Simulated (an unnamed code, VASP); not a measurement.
## Ti3AlN4 (random alloy of the rock-salt TiN-AlN line, x = 0.25) in two plane-wave programs

Wanted: the spread between two codes on one cell, functional and k mesh. Of the first pair: The structure shown is the start of the unnamed-code relaxation below; VASP solves that cell, so the two are compared at the walk's first step.

Calculated with the unnamed code; plane waves, with VASP 6.6.1 beside it; PBE.

### 1. The structure

The cell holds 64 atoms: 24 Ti, 32 N and 8 Al. Its edges and angles: a = 8.410 Å, b = 8.410 Å, c = 8.410 Å, α = 90.0°, β = 90.0°, γ = 90.0°. It derives from TiN (rock-salt TiN-AlN), repeated 2×2×2. Rock-salt TiN-AlN: 64 atoms, 8 of 32 Ti sites given to Al at random, cell and internal coordinates interpolated linearly between the end members (Vegard's rule); (so at first; earlier steps may have moved the atoms), displaced by a Gaussian of 0.02 A. Lattice constants are starting values near those of PBE.

As a file:

```cif
data_structure
_symmetry_space_group_name_H-M 'P 1'
_symmetry_Int_Tables_number 1
_cell_length_a 8.4100
_cell_length_b 8.4100
_cell_length_c 8.4100
_cell_angle_alpha 90.000
_cell_angle_beta 90.000
_cell_angle_gamma 90.000
_cell_volume 594.82
loop_
_atom_site_label
_atom_site_type_symbol
_atom_site_fract_x
_atom_site_fract_y
_atom_site_fract_z
_atom_site_occupancy
Ti1 Ti 0.00386 0.99855 0.99874 1
Ti2 Ti 0.00415 0.24819 0.25076 1
Ti3 Ti 0.24923 0.99908 0.25270 1
Ti4 Ti 0.25010 0.25139 0.99738 1
Ti5 Ti 0.99836 0.24906 0.74837 1
Ti6 Ti 0.24734 0.00056 0.75395 1
Ti7 Ti 0.24822 0.25402 0.50012 1
Ti8 Ti 0.00029 0.50147 0.00071 1
Ti9 Ti 0.24820 0.50298 0.25122 1
Ti10 Ti 0.25269 0.75361 0.00520 1
Ti11 Ti 0.25048 0.50029 0.74841 1
Ti12 Ti 0.49918 0.00010 0.99853 1
Ti13 Ti 0.50096 0.25141 0.24740 1
Ti14 Ti 0.74937 0.00008 0.24673 1
Ti15 Ti 0.75083 0.24688 0.99990 1
Ti16 Ti 0.49994 0.99816 0.50303 1
Ti17 Ti 0.50386 0.25080 0.74715 1
Ti18 Ti 0.74707 0.00131 0.75189 1
Ti19 Ti 0.75191 0.25011 0.49956 1
Ti20 Ti 0.50126 0.50033 0.00019 1
Ti21 Ti 0.49926 0.74421 0.25247 1
Ti22 Ti 0.75059 0.74929 0.00118 1
Ti23 Ti 0.74697 0.50075 0.75120 1
Ti24 Ti 0.75134 0.75057 0.50067 1
N25 N 0.24746 0.00206 0.99453 1
N26 N 0.24941 0.25348 0.24510 1
N27 N 0.99738 0.99960 0.24791 1
N28 N 0.00272 0.25214 0.00119 1
N29 N 0.24776 0.99936 0.50126 1
N30 N 0.24799 0.24839 0.74996 1
N31 N 0.00176 0.99954 0.74790 1
N32 N 0.99849 0.25045 0.50499 1
N33 N 0.24916 0.49728 0.99917 1
N34 N 0.25221 0.75068 0.25210 1
N35 N 0.99929 0.50117 0.24982 1
N36 N 0.99668 0.74658 0.99880 1
N37 N 0.24518 0.49927 0.50197 1
N38 N 0.24952 0.75044 0.75098 1
N39 N 0.00090 0.50029 0.75269 1
N40 N 0.99848 0.75101 0.50018 1
N41 N 0.75166 0.99894 0.00291 1
N42 N 0.75040 0.25176 0.24773 1
N43 N 0.50075 0.00201 0.24795 1
N44 N 0.49616 0.25268 0.00098 1
N45 N 0.75468 0.99558 0.50294 1
N46 N 0.75205 0.24957 0.74856 1
N47 N 0.49853 0.00124 0.74728 1
N48 N 0.49976 0.25207 0.50178 1
N49 N 0.75147 0.50055 0.00162 1
N50 N 0.75520 0.75105 0.24976 1
N51 N 0.49732 0.49878 0.24763 1
N52 N 0.49958 0.75235 0.00051 1
N53 N 0.75214 0.50600 0.49941 1
N54 N 0.74932 0.75162 0.74924 1
N55 N 0.50308 0.49974 0.74853 1
N56 N 0.49983 0.75276 0.50088 1
Al57 Al 0.00214 0.99837 0.49971 1
Al58 Al 0.99950 0.75140 0.25200 1
Al59 Al 0.00038 0.50208 0.50075 1
Al60 Al 0.00055 0.75181 0.74946 1
Al61 Al 0.25285 0.75044 0.49911 1
Al62 Al 0.74968 0.49971 0.25004 1
Al63 Al 0.50521 0.49549 0.49845 1
Al64 Al 0.50010 0.74946 0.75317 1
```

### 2. The unnamed code: relaxation, PBE

The unnamed code runs on its default PAW (the set named soft_2) files.

The two programs are compared at the cell with which this relaxation starts, whose forces are those of its first step.

Input file input.yaml:

```yaml
crystal:
  lattice:
    - [8.41, 0.0, 0.0]
    - [0.0, 8.41, 0.0]
    - [0.0, 0.0, 8.41]
  atoms:
    - { symbol: Ti, position: [0.00386, 0.99855, 0.99874] }
    - { symbol: "N", position: [0.24745, 0.00206, 0.99453] }
    - { symbol: Ti, position: [0.00415, 0.24819, 0.25076] }
    - { symbol: "N", position: [0.24941, 0.25348, 0.2451] }
    - { symbol: Ti, position: [0.24923, 0.99909, 0.2527] }
    - { symbol: "N", position: [0.99738, 0.99959, 0.24791] }
    - { symbol: Ti, position: [0.2501, 0.25139, 0.99738] }
    - { symbol: "N", position: [0.00272, 0.25214, 0.00119] }
    - { symbol: Al, position: [0.00214, 0.99837, 0.49971] }
    - { symbol: "N", position: [0.24777, 0.99936, 0.50126] }
    - { symbol: Ti, position: [0.99836, 0.24906, 0.74837] }
    - { symbol: "N", position: [0.24799, 0.2484, 0.74997] }
    - { symbol: Ti, position: [0.24734, 0.00056, 0.75395] }
    - { symbol: "N", position: [0.00176, 0.99954, 0.74789] }
    - { symbol: Ti, position: [0.24822, 0.25402, 0.50012] }
    - { symbol: "N", position: [0.99849, 0.25045, 0.50499] }
    - { symbol: Ti, position: [0.00029, 0.50147, 0.00071] }
    - { symbol: "N", position: [0.24916, 0.49728, 0.99917] }
    - { symbol: Al, position: [0.9995, 0.7514, 0.252] }
    - { symbol: "N", position: [0.25221, 0.75068, 0.2521] }
    - { symbol: Ti, position: [0.24821, 0.50298, 0.25122] }
    - { symbol: "N", position: [0.99929, 0.50116, 0.24982] }
    - { symbol: Ti, position: [0.25269, 0.75361, 0.0052] }
    - { symbol: "N", position: [0.99668, 0.74657, 0.9988] }
    - { symbol: Al, position: [0.00038, 0.50208, 0.50075] }
    - { symbol: "N", position: [0.24519, 0.49927, 0.50197] }
    - { symbol: Al, position: [0.00055, 0.75181, 0.74947] }
    - { symbol: "N", position: [0.24952, 0.75044, 0.75098] }
    - { symbol: Ti, position: [0.25047, 0.50028, 0.74841] }
    - { symbol: "N", position: [0.0009, 0.50029, 0.75269] }
    - { symbol: Al, position: [0.25285, 0.75044, 0.49911] }
    - { symbol: "N", position: [0.99848, 0.75101, 0.50018] }
    - { symbol: Ti, position: [0.49918, 0.0001, 0.99853] }
    - { symbol: "N", position: [0.75166, 0.99894, 0.00291] }
    - { symbol: Ti, position: [0.50096, 0.25141, 0.2474] }
    - { symbol: "N", position: [0.7504, 0.25176, 0.24773] }
    - { symbol: Ti, position: [0.74937, 8.0e-05, 0.24673] }
    - { symbol: "N", position: [0.50075, 0.00201, 0.24796] }
    - { symbol: Ti, position: [0.75083, 0.24688, 0.99991] }
    - { symbol: "N", position: [0.49616, 0.25267, 0.00097] }
    - { symbol: Ti, position: [0.49994, 0.99816, 0.50303] }
    - { symbol: "N", position: [0.75468, 0.99558, 0.50294] }
    - { symbol: Ti, position: [0.50387, 0.2508, 0.74715] }
    - { symbol: "N", position: [0.75205, 0.24957, 0.74856] }
    - { symbol: Ti, position: [0.74707, 0.00131, 0.75189] }
    - { symbol: "N", position: [0.49852, 0.00124, 0.74728] }
    - { symbol: Ti, position: [0.75191, 0.25011, 0.49956] }
    - { symbol: "N", position: [0.49976, 0.25207, 0.50178] }
    - { symbol: Ti, position: [0.50126, 0.50033, 0.00019] }
    - { symbol: "N", position: [0.75147, 0.50055, 0.00162] }
    - { symbol: Ti, position: [0.49926, 0.74421, 0.25247] }
    - { symbol: "N", position: [0.7552, 0.75105, 0.24976] }
    - { symbol: Al, position: [0.74968, 0.49972, 0.25004] }
    - { symbol: "N", position: [0.49733, 0.49877, 0.24763] }
    - { symbol: Ti, position: [0.75059, 0.74929, 0.00118] }
    - { symbol: "N", position: [0.49958, 0.75235, 0.00051] }
    - { symbol: Al, position: [0.50521, 0.49549, 0.49846] }
    - { symbol: "N", position: [0.75214, 0.50601, 0.49941] }
    - { symbol: Al, position: [0.5001, 0.74946, 0.75317] }
    - { symbol: "N", position: [0.74932, 0.75162, 0.74924] }
    - { symbol: Ti, position: [0.74697, 0.50075, 0.7512] }
    - { symbol: "N", position: [0.50308, 0.49974, 0.74853] }
    - { symbol: Ti, position: [0.75134, 0.75057, 0.50067] }
    - { symbol: "N", position: [0.49983, 0.75276, 0.50088] }
kpoints:
  mp_grid: { grid: [2, 2, 2] }
hamiltonian:
  xc: pbe
scf:
  occupations: { method: fermi_dirac, width: 0.1 }
output:
  forces: true
relax:
  f_tol: 0.04
  max_steps: 150
  cell: {}
```

On the command line:

```sh
dft run input.yaml --threads 4 --pin off --max-ram 8192MiB --backend cpu --events-out ev --progress --plain --runs-dir out
```

Numbers of over 12 decimals in the logs are rounded to 6 here.

Log:

```text
Engine: dft, aarch64-unknown-linux-gnu
Pseudopotentials: kind: paw
Pseudopotential: Ti, paw, valence charge 12, recommended cutoff 420 eV (normal), Ti.paw
Pseudopotential: N, paw, valence charge 5, recommended cutoff 420 eV (normal), N.paw
Pseudopotential: Al, paw, valence charge 3, recommended cutoff 420 eV (normal), Al.paw
Functional definition: PBE
  parameter kappa = 0.804
  parameter beta = 0.066725
  exchange = pbe_x(kappa = kappa, mu = beta*pi^2/3)
  correlation = pbe_c(beta = beta)
Crystal: 64 atoms, lattice volume = 594.823 Å³
Basis set: ecut = 420 eV, 11633 PW (Γ), exchange–correlation on 120×120×120 points (8 copies of the dense FFT grid, shifted against one another)
Bands: 300, of which v1, the nominal top of the filled ones, is band 236 counted from 1 (235 counted from 0)
Symmetry: 1 space group operations
Space group: P1 (ITA 1), of the structure as read, at distance tolerance 8.4e-5 Å
k-points: 8
Non-local potential: Ti, projectors of the file, l = 0: 3, l = 1: 2, l = 2: 3, l = 3: 1
Non-local potential: N, projectors of the file, l = 0: 2, l = 1: 2, l = 2: 1
Non-local potential: Al, projectors of the file, l = 0: 2, l = 1: 2, l = 2: 1
PAW form: soft (Blöchl's): semilocal exchange-correlation on the pseudo side does not see the compensation charge
PAW one-centre angular grid: Ti, 590 points (default); XC on 64 Gauss nodes
PAW one-centre angular grid: N, 110 points (default); XC on 64 Gauss nodes
PAW one-centre angular grid: Al, 110 points (default); XC on 64 Gauss nodes
Initial density: superposition of atomic densities (neutral atoms: chi_scale 0, normalization atom), corrected by the library's trained network
Initial wavefunctions: pseudopotential atomic-orbital guess
Functional: x = pbe(κ = 0.804, μ = 0.219515), c = pbe(β = 0.066725)
SCF iter   1: F=—  HF=-76675.757400 eV  |F-HF|=—  |Δ(HF+E_count)|=         —  Δρ=6.30e-3  dr2=8.69e-1  ethr=1.77e-3  ⟨swp⟩=4.2  Hψ=9044  notcnv=0
preconditioner: auto → Kerker (q_TF=auto, 2.625 Å⁻¹)  [metal: Δε(μ)=0.002 eV  Ē_g=8.893 eV  σ=0.100 eV  W_gap=0.00  n_scr=178 (ndim 8)  ℏωp=25.5 eV  f_vac=0.000  D(μ)=24.70/eV (n_scr^D=202)]
SCF iter   2: F=—  HF=-76675.714715 eV  |F-HF|=—  |Δ(HF+E_count)|=   4.27e-2  Δρ=3.27e-3  dr2=3.30e-1  ethr=1.84e-4  ⟨swp⟩=1.0  Hψ=2760  notcnv=0
SCF iter   3: F=—  HF=-76675.692401 eV  |F-HF|=—  |Δ(HF+E_count)|=   2.23e-2  Δρ=7.28e-4  dr2=2.24e-2  ethr=7.00e-5  ⟨swp⟩=1.0  Hψ=2400  notcnv=0
SCF iter   4: F=—  HF=-76675.689236 eV  |F-HF|=—  |Δ(HF+E_count)|=   3.16e-3  Δρ=3.34e-4  dr2=2.39e-3  ethr=4.75e-6  ⟨swp⟩=2.0  Hψ=3207  notcnv=0
SCF iter   5: F=—  HF=-76675.688744 eV  |F-HF|=—  |Δ(HF+E_count)|=   4.92e-4  Δρ=1.31e-4  dr2=2.86e-4  ethr=5.06e-7  ⟨swp⟩=2.0  Hψ=3540  notcnv=0
SCF iter   6: F=—  HF=-76675.688674 eV  |F-HF|=—  |Δ(HF+E_count)|=   7.05e-5  Δρ=4.33e-5  dr2=2.64e-5  ethr=6.06e-8  ⟨swp⟩=2.0  Hψ=3582  notcnv=0
SCF iter   7: F=—  HF=-76675.686870 eV  |F-HF|=—  |Δ(HF+E_count)|=   1.80e-3  Δρ=2.40e-5  dr2=6.00e-6  ethr=5.59e-9  ⟨swp⟩=2.0  Hψ=4326  notcnv=0
SCF iter   8: F=—  HF=-76675.686870 eV  |F-HF|=—  |Δ(HF+E_count)|=   5.49e-7  Δρ=6.92e-6  dr2=6.98e-7  ethr=1.27e-9  ⟨swp⟩=2.0  Hψ=3271  notcnv=0
SCF iter   9: F=-76675.686870 eV  HF=-76675.686870 eV  |F-HF|=7.26e-8  |Δ(HF+E_count)|=   1.37e-7  Δρ=2.94e-6  dr2=9.65e-8  ethr=2.12e-11  ⟨swp⟩=4.0  Hψ=7112  notcnv=0
SCF 1 converged in 9 iterations: F = -76675.686870 eV  dr2 = 9.65e-8
  greatest PAW one-centre occupation: 0.999 electrons in one spin orbital (limit 2), on the Ti atom at site 62 (counted from 0), in its partial waves of l = 0
relax step   1: F+E_penalty+E_count = -76675.68686973 eV  Δ(F+E_penalty+E_count) = +0.000e0 eV  max|allowed force component| = 1.889e0 eV/Å  Δτ_max = 0.0000 Å  P = +3.068 GPa  Ω = 594.823 Å³  (9 SCF iters, dr2 threshold 1.00e-7 eV, accepted)
Crystal: 64 atoms, lattice volume = 599.192 Å³
Basis set: ecut = 420 eV, 11753 PW (Γ), exchange–correlation on 120×120×120 points (8 copies of the dense FFT grid, shifted against one another)
Initial density: handed on by an earlier stage of this run
Initial wavefunctions: those handed on with the density
iter 1 solved again at ethr=2.94e-4 eV; its pass at ethr=3.10e-3 eV (dr2=1.39e0 eV) is discarded
SCF iter   1: F=—  HF=-76677.854424 eV  |F-HF|=—  |Δ(HF+E_count)|=         —  Δρ=9.82e-3  dr2=1.40e0  ethr=2.94e-4  ⟨swp⟩=1.1  Hψ=10983  notcnv=0
preconditioner: auto → Kerker (q_TF=auto, 2.622 Å⁻¹)  [metal: Δε(μ)=0.017 eV  Ē_g=8.806 eV  σ=0.100 eV  W_gap=0.04  n_scr=178 (ndim 8)  ℏωp=25.4 eV  f_vac=0.000  D(μ)=23.59/eV (n_scr^D=178)]
SCF iter   2: F=—  HF=-76677.748038 eV  |F-HF|=—  |Δ(HF+E_count)|=   1.06e-1  Δρ=5.17e-3  dr2=4.76e-1  ethr=2.94e-4  ⟨swp⟩=1.1  Hψ=2401  notcnv=0
SCF iter   3: F=—  HF=-76677.688811 eV  |F-HF|=—  |Δ(HF+E_count)|=   5.92e-2  Δρ=9.45e-4  dr2=1.79e-2  ethr=1.01e-4  ⟨swp⟩=1.0  Hψ=2400  notcnv=0
[...]
atom  12  N      0.00040745    -0.00359729     0.00175415
  atom  13  Ti     0.00043652     0.00156972     0.00114486
  atom  14  N      0.00057446     0.00017361    -0.00028797
  atom  15  Ti    -0.00043352     0.00049046    -0.00042539
  atom  16  N      0.00101248    -0.00063340     0.00122177
  atom  17  Ti     0.00120150     0.00020575     0.00454167
  atom  18  N     -0.00035297    -0.00106168    -0.00098125
  atom  19  Al    -0.00047697     0.00030719    -0.00172531
  atom  20  N      0.00160185    -0.00078819    -0.00085662
  atom  21  Ti     0.00111555    -0.00150206    -0.00058775
  atom  22  N      0.00071609    -0.00150887     0.00069709
  atom  23  Ti    -0.00072294    -0.00187402     0.00054608
  atom  24  N      0.00039745     0.00090449     0.00097775
  atom  25  Al    -0.00373423    -0.00167606    -0.00364684
  atom  26  N      0.00022690     0.00060169    -0.00007881
  atom  27  Al     0.00039279     0.00015312    -0.00139466
  atom  28  N     -0.00063821     0.00093888    -0.00013486
  atom  29  Ti     0.00136330    -0.00204864    -0.00031264
  atom  30  N      0.00000384     0.00038181    -0.00189380
  atom  31  Al    -0.00051437    -0.00019781     0.00154025
  atom  32  N     -0.00147863     0.00123602     0.00082440
  atom  33  Ti    -0.00123301    -0.00171693    -0.00406208
  atom  34  N      0.00048662     0.00048839     0.00213479
  atom  35  Ti     0.00228300    -0.00142098     0.00035426
[...]
atom  57  Al     0.00173335     0.00134350     0.00211572
  atom  58  N     -0.00097812     0.00137492     0.00045305
  atom  59  Al     0.00061002     0.00163394    -0.00156058
  atom  60  N      0.00033937    -0.00119776    -0.00152264
  atom  61  Ti    -0.00384390    -0.00130763    -0.00203598
  atom  62  N      0.00173197    -0.00250090     0.00012270
  atom  63  Ti     0.00165992    -0.00284467     0.00189634
  atom  64  N      0.00118253     0.00200711    -0.00096693
  max |Σ_I F_I| component: 3.58e-5 eV/Å
--- Stress (GPa, compression-positive) ---
       -0.023016       0.001369      -0.007984
        0.001369      -0.019192      -0.002142
       -0.007984      -0.002141      -0.020854
  P = ⅓ Tr σ = -0.0210 GPa (-0.210 kbar)
--- Relaxed structure (7 steps of the walk, 7 accepted, 2 SCFs on fresh bases) ---
  F+E_penalty+E_count = -76678.25964127 eV   max|allowed force component| = 5.893e-3 eV/Å   (the final SCF, on the basis selected at the relaxed cell)
  cell:  # Å, volume = 598.7076 Å³
    - [8.426584, 0.00159165, -0.00316192]
    - [0.00159165, 8.430319, -0.00489069]
    - [-0.00316192, -0.00489069, 8.427901]
  atoms:
    - { symbol: Ti, position: [0.000210555, 1.003710, 1.000525] }
    - { symbol: N, position: [0.249276, 4.6197640300073045e-5, 1.000473] }
    - { symbol: Ti, position: [0.00134631, 0.248116, 0.245925] }
    - { symbol: N, position: [0.249436, 0.250874, 0.250632] }
    - { symbol: Ti, position: [0.254334, 1.002689, 0.247604] }
    - { symbol: N, position: [0.999450, 0.991045, 0.258720] }
    - { symbol: Ti, position: [0.250528, 0.252256, 0.999730] }
    - { symbol: N, position: [0.000632111, 0.249954, 0.000198899] }
    - { symbol: Al, position: [0.00419409, 0.995834, 0.500012] }
    - { symbol: N, position: [0.243402, 0.993717, 0.500059] }
    - { symbol: Ti, position: [0.998949, 0.249925, 0.754020] }
    - { symbol: N, position: [0.250306, 0.249970, 0.749499] }
    - { symbol: Ti, position: [0.252333, 0.00669744, 0.752781] }
    - { symbol: N, position: [0.000106399, 0.990345, 0.741762] }
    - { symbol: Ti, position: [0.254099, 0.248660, 0.500567] }
    - { symbol: N, position: [1.001581, 0.250676, 0.500310] }
    - { symbol: Ti, position: [0.00226822, 0.496789, -0.000672001] }
    - { symbol: N, position: [0.249952, 0.500483, 1.000975] }
    - { symbol: Al, position: [1.000672, 0.749073, 0.254500] }
    - { symbol: N, position: [0.242727, 0.749270, 0.257080] }
    - { symbol: Ti, position: [0.252036, 0.498075, 0.244019] }
    - { symbol: N, position: [0.994111, 0.507700, 0.258539] }
    - { symbol: Ti, position: [0.253955, 0.748106, 0.00250929] }
    - { symbol: N, position: [1.000865, 0.750208, 0.998052] }
    - { symbol: Al, position: [0.000179981, 0.503730, 0.498550] }
    - { symbol: N, position: [0.249107, 0.505491, 0.499176] }
    - { symbol: Al, position: [0.00279673, 0.750728, 0.746444] }
    - { symbol: N, position: [0.249269, 0.749933, 0.744612] }
    - { symbol: Ti, position: [0.249452, 0.493708, 0.756391] }
    - { symbol: N, position: [-0.00101114, 0.509984, 0.740599] }
    - { symbol: Al, position: [0.248281, 0.747760, 0.502163] }
    - { symbol: N, position: [1.004980, 0.749536, 0.501647] }
    - { symbol: Ti, position: [0.500325, 8.106122838210652e-6, 1.002009] }
    - { symbol: N, position: [0.751705, 1.000388, 0.000967232] }
    - { symbol: Ti, position: [0.499071, 0.246573, 0.249622] }
    - { symbol: N, position: [0.751682, 0.258308, 0.250103] }
    - { symbol: Ti, position: [0.746912, 0.000637228, 0.249940] }
    - { symbol: N, position: [0.501133, -0.000761599, 0.251129] }
    - { symbol: Ti, position: [0.750796, 0.249535, 0.998349] }
    - { symbol: N, position: [0.500161, 0.250771, -0.000680322] }
    - { symbol: Ti, position: [0.501213, 1.004637, 0.498194] }
    - { symbol: N, position: [0.759950, 0.999848, 0.499101] }
    - { symbol: Ti, position: [0.501256, 0.248977, 0.750174] }
    - { symbol: N, position: [0.750265, 0.251825, 0.750281] }
    - { symbol: Ti, position: [0.747986, 0.00465354, 0.750178] }
    - { symbol: N, position: [0.500182, -0.00998493, 0.748256] }
    - { symbol: Ti, position: [0.746384, 0.244182, 0.502282] }
    - { symbol: N, position: [0.499277, 0.261442, 0.500838] }
    - { symbol: Ti, position: [0.497758, 0.500776, 0.00112825] }
    - { symbol: N, position: [0.750573, 0.500322, 0.00898942] }
    - { symbol: Ti, position: [0.500182, 0.754091, 0.245288] }
    - { symbol: N, position: [0.757687, 0.743991, 0.250974] }
    - { symbol: Al, position: [0.751698, 0.501024, 0.254820] }
    - { symbol: N, position: [0.508231, 0.502631, 0.258625] }
    - { symbol: Ti, position: [0.746201, 0.751399, 0.00138566] }
    - { symbol: N, position: [0.499458, 0.749534, -0.011499] }
    - { symbol: Al, position: [0.499092, 0.504226, 0.499224] }
    - { symbol: N, position: [0.751113, 0.501769, 0.494761] }
    - { symbol: Al, position: [0.495482, 0.748415, 0.746082] }
    - { symbol: N, position: [0.749944, 0.749030, 0.749324] }
    - { symbol: Ti, position: [0.750764, 0.496218, 0.751921] }
    - { symbol: N, position: [0.501022, 0.508800, 0.741344] }
    - { symbol: Ti, position: [0.742864, 0.757500, 0.499599] }
    - { symbol: N, position: [0.492021, 0.744530, 0.506328] }
```

Elapsed: 5.5 min, on 4 threads of Arm Neoverse V1, shared host; peak memory 4.3 GiB.

The column dr2 measures how far the density is from self-consistency, as an energy; F and HF (Harris–Foulkes) agree once it is small.

(Part 1 of 2 ends here.)

[Lines on the potential files, build, host, timing and source positions are cut from VASP's logs without a mark.]

[Logs are printed without paths, hosts, clocks, repeated set-up lines and the standing remarks that a program may print on its own settings, such as how far it seeks lower states.]

[Hosts, paths, dates, database ids (printed as entryN), source tags and the programs' standing remarks are cut or masked in the printed files.]

[VASP runs that did not converge can be left out without a line of their own.]
